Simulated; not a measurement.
A thermal frame of Li (bcc), cell Li54, with the crystal as the starting point [in the run: it stayed crystalline]. These are r2SCAN (plane waves, PAW) values and carry that method's errors.

- plane-wave cutoff = 500 eV
- k-points = 2x2x2 mesh shifted by half a step
- spin = not polarised; no spin-orbit coupling

A check of the k-sampling: on the last frame of the same run a denser mesh moved the r2SCAN forces by 0.007 eV/Å rms, the static pressure by -0.02 GPa and the free energy by -12 meV/atom.

```xyz
54
Lattice="10.5856 0.0000 0.0000 0.0000 10.5856 0.0000 0.0000 0.0000 10.5856" Properties=species:S:1:pos:R:3:forces:R:3 pbc="T T T"
Li   -0.2005   -0.2959    0.0612  -0.311  -0.277  -0.042
Li    1.5783    1.2669    1.6164  -0.030   0.130  -0.043
Li   -0.4723   -0.3533    3.1890   0.374   0.181   0.198
Li    1.8030    1.4045    5.2784  -0.148  -0.173  -0.140
Li   -0.3154   -0.1930    7.1365   0.180  -0.123  -0.091
Li    1.4997    1.1130    9.0705   0.209   0.167  -0.174
Li   -0.1865    3.2508   -0.1734  -0.147  -0.064   0.129
Li    1.9984    5.0140    1.3965  -0.153  -0.052   0.067
Li    0.0678    3.3994    3.0423  -0.060  -0.270  -0.122
Li    1.4704    4.2360    5.1921   0.165   0.363   0.114
Li    0.0863    3.2677    7.4427  -0.120  -0.054   0.079
Li    1.7027    5.2176    9.0127   0.226  -0.087  -0.092
Li   -0.6959    6.2619   -0.0312   0.328   0.111   0.104
Li    1.4972    8.1454    1.6310  -0.161   0.041  -0.184
Li   -0.0384    6.4977    3.6934  -0.059  -0.066  -0.154
Li    1.4800    8.5899    5.1425  -0.146   0.169   0.116
Li    0.0727    6.4902    6.9258  -0.184   0.104   0.040
Li    1.4228    8.4333    9.1393   0.089  -0.182  -0.271
Li    3.4587   -0.6179    0.0474   0.134   0.074  -0.031
Li    5.3253    1.2532    2.0098  -0.070  -0.098  -0.388
Li    2.9406   -0.6037    3.1846   0.161   0.235   0.178
Li    5.3555    1.1195    4.8583  -0.489   0.089   0.125
Li    3.5360   -0.2608    7.0339  -0.238  -0.251   0.121
Li    5.3933    0.9672    8.7166   0.009  -0.055   0.289
Li    3.5705    2.8774   -0.0390   0.016   0.068  -0.095
Li    5.2322    4.7649    1.9087  -0.163  -0.012  -0.044
Li    3.3450    3.0003    3.2066  -0.175  -0.267  -0.141
Li    4.5255    4.5454    4.8913   0.406   0.135   0.321
Li    3.4852    2.6965    7.2861  -0.089   0.237  -0.067
Li    5.0030    4.9803    8.4749   0.018  -0.173  -0.052
Li    3.9375    6.6960   -0.0965  -0.339   0.059   0.301
Li    4.9859    8.3879    2.0864   0.224   0.000  -0.133
Li    3.1057    6.6875    3.4534   0.072  -0.171   0.088
Li    4.7888    8.6199    5.1681   0.301  -0.076  -0.190
Li    3.2066    6.6801    6.4802  -0.061  -0.146   0.318
Li    5.2742    8.0095    8.6003  -0.010   0.215  -0.529
Li    6.8848   -1.2268   -0.1727  -0.119   0.417   0.425
Li    8.3906    1.2326    1.2712   0.013   0.181   0.122
Li    7.2848   -0.4659    3.3671  -0.195  -0.044   0.030
Li    9.2088    1.9385    5.3248  -0.057  -0.400  -0.163
Li    6.9735   -0.3340    6.5286   0.069  -0.088   0.161
Li    8.3124    1.2735    8.6504   0.216   0.083   0.136
Li    6.7652    3.2115   -0.0855  -0.079   0.036  -0.140
Li    8.3562    4.6664    2.0048   0.222   0.152  -0.227
Li    7.0479    3.1014    3.6922  -0.134  -0.122  -0.035
Li    8.8542    4.6887    5.2546   0.101   0.149   0.044
Li    6.6059    2.9250    6.8015   0.086   0.181   0.030
Li    8.3033    5.2052    8.6455   0.068  -0.397  -0.311
Li    6.7535    6.3089   -0.0126   0.064   0.210   0.238
Li    8.8031    8.1542    1.7322  -0.105  -0.074  -0.001
Li    6.8165    6.6016    3.4644   0.022   0.081   0.102
Li    8.7614    8.4766    5.1720   0.087  -0.249   0.086
Li    6.8621    6.2438    6.3301  -0.297   0.253   0.132
Li    8.4496    8.3301    8.5824   0.279  -0.150  -0.238
```

Task: At which temperature was this frame sampled?
A) 870 K
B) 180 K
C) 300 K
D) 510 K

Result: C, 300 K. The rms force component is 0.19 eV/Å.
